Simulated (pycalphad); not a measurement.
All values are pycalphad results on the COST 507 light-alloy database (1999) (1 atm), not direct measurements. No gas phase is included, though pure Mg would boil below 1377 °C. The data set is of 1999 and partly superseded. Amounts are mole fractions of atoms.

**Question.** Give the equilibrium state of Mg-50.2Cr (at.%) at 1377 °C.

**Answer.** bcc, fraction 0.501, with >99.99 Cr at.%; liquid, fraction 0.499, with 0.17 Cr at.%.

**Question.** Give the equilibrium state of Mg-50.2Cr (at.%) at 502 °C.

**Answer.** bcc, fraction 0.502, with 99.99 Cr at.%; hcp, fraction 0.498, with <0.01 Cr at.%.
